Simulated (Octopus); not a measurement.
Octopus ground-state run: input file and output.

```
CalculationMode = gs
UnitsOutput = eV_Angstrom
PseudopotentialSet = hgh_lda
XCFunctional = gga_x_b88 + gga_c_lyp
Radius = 5*angstrom
Spacing = 0.22*angstrom
ExtraStates = 1
MaximumIter = 120
%Species
 "Si" | species_pseudo | set | standard
 "Br" | species_pseudo | set | pseudodojo_lda
%
%Coordinates
 "Si" | -0.7227*angstrom | 0.0000*angstrom | -0.0014*angstrom
 "Br" | 0.7224*angstrom | 0.0000*angstrom | 1.7375*angstrom
 "Br" | 0.7227*angstrom | 0.0000*angstrom | -1.7375*angstrom
%
```

Standard output (machine lines, clocks, some sections and iterations left out):

```
Running octopus

Version                : 16.4
Configuration options  :  openmp mpi libxc_fxc libxc_kxc
Optional libraries     : libvdwxc metis scalapack

************************** Calculation Mode **************************
Input: [CalculationMode = gs]
**********************************************************************

Input: [SpinComponents = unpolarized]

******************************* Space ********************************
Octopus will run in 3 dimension(s).
Octopus will treat the system as periodic in 0 dimension(s).
**********************************************************************

Input: [AllElectronType = no]
Input: [PseudopotentialSet = hgh_lda]
Reading Coordinates from Coordinates block

****************************** Species *******************************
  Species 'Si'
    type             : pseudopotential
    file             : 'Si.psf'
    file format      : PSF
    valence charge   : 4.0
    atomic number    :  14
    form on file     : semilocal
    orbital origin   : calculated
    lmax             : 2
    llocal           : 0
    projectors per l : 1
    total projectors : 2
    application form : kleinman-bylander
    orbitals         : 16
    bound orbitals   :  4

  Species 'Br'
    type             : pseudopotential
    file             : 'Br.upf'
    file format      : UPF2
    valence charge   : 7.0
    atomic number    :  35
    form on file     : kleinman-bylander
    lmax             : 2
    llocal           : -1
    projectors per l : 2
    total projectors : 6
    application form : kleinman-bylander
    orbitals         :  4
    bound orbitals   :  4

**********************************************************************

Input: [CurvMethod = curv_affine]
Input: [DerivativesStencil = stencil_star]
Input: [SmearingFunction = semiconducting]
Input: [SymmetrizeDensity = no]

******************************* States *******************************
Total electronic charge  =       18.000
Number of states         =       10
States block-size        =        4
**********************************************************************

******************************** Grid ********************************
Simulation Box:
  Type = minimum
  Radius  [A] =   5.000
Main mesh:
  Spacing [A] = ( 0.220, 0.220, 0.220)    volume/point [A^3] =      0.01065
  # inner mesh =      80193
  # total mesh =     115995
  Grid Cutoff [eV] =   776.921749    Grid Cutoff [Ry] =    57.102700
**********************************************************************

Input: [StatesPack = yes]
Input: [StatesOrthogonalization = cholesky_serial]

**************************** Theory Level ****************************
Input: [TheoryLevel = kohn_sham]

Exchange-correlation:
  Exchange
    Becke 88 (GGA)
    [1] A. D. Becke.,  Phys. Rev. A 38, 3098 (1988)
  Correlation
    Lee, Yang & Parr (GGA)
    [1] C. Lee, W. Yang, and R. G. Parr.,  Phys. Rev. B 37, 785 (1988)
    [2] B. Miehlich, A. Savin, H. Stoll, and H. Preuss.,  Chem. Phys. Lett. 157, 200 (1989)

**********************************************************************

****************************** Hartree *******************************
Input: [DressedOrbitals = no]
The chosen Poisson solver is 'interpolating scaling functions'
**********************************************************************

Input: [FilterPotentials = filter_TS]
Info: Pseudopotential for Si
  Radii for localized parts:
    local part     =  1.4 A
    non-local part =  1.4 A
    orbitals       =  5.7 A

Info: Pseudopotential for Br
  Radii for localized parts:
    local part     =  1.3 A
    non-local part =  1.5 A
    orbitals       =  4.4 A

Input: [RelativisticCorrection = non_relativistic]
Input: [DFTULevel = dft_u_none]
Input: [MagneticConstrain = 0]

Info: Generating external potential
Input: [InteractionTiming = timing_exact]
Info: Could not find 'restart/gs' directory for restart.
Info: No restart information will be read.

**************************** Eigensolver *****************************
Input: [Eigensolver = cg]
Input: [Preconditioner = pre_filter]
Input: [PreconditionerFilterFactor = 0.5000]
Input: [SubspaceDiagonalization = standard]
**********************************************************************

Input: [MixField = potential] (what to mix during SCF cycles)
Input: [MixingScheme = broyden]
Info: Mixing uses    4 steps and restarts after   20 steps.
Input: [LCAOStart = lcao_states]
Input: [LCAOScaleFactor = 1.000]
Input: [LCAOMaximumOrbitalRadius = 10.58 A]
Info: Double-precision storage for     2 extra orbitals will be allocated.
Info: Unnormalized total charge =     17.998943
Info: Renormalized total charge =     18.000000
Info: Setting up Hamiltonian.
Info: Performing initial LCAO calculation with     12 orbitals.
Info: Getting Hamiltonian matrix elements.

Eigenvalues [eV]
 #st  Spin   Eigenvalue      Occupation
   1   --   -21.244039       2.000000
   2   --   -20.803554       2.000000
   3   --   -12.456333       2.000000
   4   --    -9.546238       2.000000
   5   --    -8.799349       2.000000
   6   --    -8.634723       2.000000
   7   --    -8.062092       2.000000
   8   --    -7.742887       2.000000
   9   --    -6.753801       2.000000
  10   --    -3.605755       0.000000
Info: Ground-state restart information will be written to 'restart/gs'.
Info: SCF using real wavefunctions.
Info: Starting SCF iteration.

*********************** SCF CYCLE ITER #    1 ************************
 etot  = -9.88082891E+02 abs_ev   =  2.47E+00 rel_ev   =  1.17E-02
 ediff =        3.63E+01 abs_dens =  1.52E+00 rel_dens =  8.42E-02
Matrix vector products: 67
Converged eigenvectors: 0

#  State  Eigenvalue [eV]  Occupation    Error
      1      -21.320341    2.000000   ( 1.6E-02)
      2      -20.872032    2.000000   ( 1.8E-02)
      3      -12.692375    2.000000   ( 3.3E-02)
      4       -9.858364    2.000000   ( 3.1E-02)
      5       -8.948806    2.000000   ( 2.3E-02)
      6       -8.747780    2.000000   ( 2.1E-02)
      7       -8.136881    2.000000   ( 1.7E-02)
      8       -7.798838    2.000000   ( 1.5E-02)
      9       -6.900110    2.000000   ( 2.7E-02)
     10       -3.763542    0.000000   ( 2.8E-02)

**********************************************************************

*********************** SCF CYCLE ITER #    2 ************************
 etot  = -9.78833988E+02 abs_ev   =  6.13E+00 rel_ev   =  3.00E-02
 ediff =        3.40E-01 abs_dens =  5.93E-01 rel_dens =  3.29E-02
Matrix vector products: 110
Converged eigenvectors: 0

#  State  Eigenvalue [eV]  Occupation    Error
      1      -20.832491    2.000000   ( 4.3E-03)
      2      -20.332634    2.000000   ( 3.3E-03)
      3      -12.642098    2.000000   ( 6.4E-03)
      4       -9.565951    2.000000   ( 4.8E-03)
      5       -8.606295    2.000000   ( 5.2E-03)
      6       -8.424855    2.000000   ( 5.6E-03)
      7       -7.703713    2.000000   ( 4.7E-03)
      8       -7.307473    2.000000   ( 4.1E-03)
      9       -6.795417    2.000000   ( 5.8E-03)
     10       -3.909998    0.000000   ( 5.1E-03)

**********************************************************************

*********************** SCF CYCLE ITER #    3 ************************
 etot  = -9.72202605E+02 abs_ev   =  3.43E+00 rel_ev   =  1.70E-02
 ediff =        2.44E-01 abs_dens =  1.32E-01 rel_dens =  7.35E-03
Matrix vector products: 73
Converged eigenvectors: 0

#  State  Eigenvalue [eV]  Occupation    Error
      1      -20.599059    2.000000   ( 2.0E-03)
      2      -20.112106    2.000000   ( 2.2E-03)
      3      -12.456968    2.000000   ( 1.2E-03)
      4       -9.384463    2.000000   ( 1.5E-03)
      5       -8.404414    2.000000   ( 1.4E-03)
      6       -8.258187    2.000000   ( 1.4E-03)
      7       -7.543320    2.000000   ( 1.6E-03)
      8       -7.118752    2.000000   ( 2.1E-03)
      9       -6.620251    2.000000   ( 1.7E-03)
     10       -3.776406    0.000000   ( 1.3E-03)

**********************************************************************

[...]

*********************** SCF CYCLE ITER #   15 ************************
 etot  = -9.67434060E+02 abs_ev   =  1.48E-04 rel_ev   =  7.43E-07
 ediff =        1.58E-05 abs_dens =  1.41E-05 rel_dens =  7.83E-07
Matrix vector products: 107
Converged eigenvectors: 0

#  State  Eigenvalue [eV]  Occupation    Error
      1      -20.439980    2.000000   ( 8.3E-07)
      2      -19.958078    2.000000   ( 7.5E-07)
      3      -12.335960    2.000000   ( 2.1E-06)
      4       -9.257728    2.000000   ( 9.3E-07)
      5       -8.241368    2.000000   ( 3.1E-07)
      6       -8.155439    2.000000   ( 1.6E-07)
      7       -7.434267    2.000000   ( 1.2E-07)
      8       -6.962595    2.000000   ( 1.4E-07)
      9       -6.477134    2.000000   ( 1.3E-06)
     10       -3.715966    0.000000   ( 2.7E-07)

**********************************************************************

*********************** SCF CYCLE ITER #   16 ************************
 etot  = -9.67434100E+02 abs_ev   =  9.86E-06 rel_ev   =  4.97E-08
 ediff =        1.47E-06 abs_dens =  4.58E-06 rel_dens =  2.55E-07
Matrix vector products: 120
Converged eigenvectors: 0

#  State  Eigenvalue [eV]  Occupation    Error
      1      -20.439980    2.000000   ( 6.2E-07)
      2      -19.958078    2.000000   ( 4.9E-07)
      3      -12.335960    2.000000   ( 8.5E-07)
      4       -9.257727    2.000000   ( 2.7E-07)
      5       -8.241369    2.000000   ( 1.2E-07)
      6       -8.155439    2.000000   ( 6.1E-08)
      7       -7.434268    2.000000   ( 9.1E-08)
      8       -6.962595    2.000000   ( 1.0E-07)
      9       -6.477138    2.000000   ( 3.5E-07)
     10       -3.715969    0.000000   ( 9.6E-08)

**********************************************************************

Info: SCF converged in   16 iterations

Info: Number of matrix-vector products:       1461

Octopus emitted 4 warnings.

** Warning:
**   Inconsistent XC functional detected between species

** Warning:
**   The XCFunctional that you selected does not match the one used to generate the pseudopotentials.

** Warning:
**   Unable to read wavefunctions. Starting from scratch!

** Warning:
**   Some of the states are not fully converged!
```
